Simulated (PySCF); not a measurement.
Gas-phase reaction: GaH3.NH3 + 2 N2 = GaNH2 + 2 N2H2

Computed with PySCF and rigid-rotor harmonic-oscillator thermochemistry at 1 bar. † marks an energy on the PBE0/def2-TZVP geometry and frequencies; other levels use their own. All species are closed-shell singlets. B3LYP is the form with VWN-RPA correlation. Ga: all electrons, no relativistic terms. Adducts (GaH3.NH3) have no counterpoise correction, and HF, PBE, BLYP, B3LYP and PBE0 lack dispersion. GaH3.NH3, GaNH2: computed as isolated molecules; such fragments, hydroxides, amides, oligomers or adducts are transient or little studied in the gas.

ωB97X-V/def2-TZVP† gives ΔH°(298 K) = 490 kJ.

Q: What do B3LYP/def2-TZVP†, PBE0/def2-TZVP, PBE0/def2-SVP† give?

A: B3LYP/def2-TZVP†: 450 kJ; PBE0/def2-TZVP: 449 kJ; PBE0/def2-SVP†: 453 kJ. For scale, ΔH°(298 K) is 490 kJ at this level, 481 kJ at ωB97M-V/def2-TZVP†, and runs from 83 to 583 kJ over the 20 levels computed.
